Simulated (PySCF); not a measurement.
Gas-phase reaction: C2F6 → CF2 + CF4

Energies from PySCF, thermal terms from the rigid-rotor harmonic-oscillator model, ideal gas at 1 bar. † marks an energy on the PBE0/def2-TZVP geometry and frequencies. MP2 freezes the core. All species are closed-shell singlets. MP2 isn't extrapolated to the basis-set limit.

PBE0/def2-QZVP† gives ΔH°(298 K) = 226 kJ.

What do PBE/def2-TZVP†, MP2/def2-TZVPP†, BLYP/def2-TZVP† give?

PBE/def2-TZVP†: 216 kJ; MP2/def2-TZVPP†: 227 kJ; BLYP/def2-TZVP†: 184 kJ. For scale, ΔH°(298 K) is 226 kJ at this level, 213 kJ at ωB97M-V/def2-TZVP†, and runs from 181 to 274 kJ over the 19 levels computed.
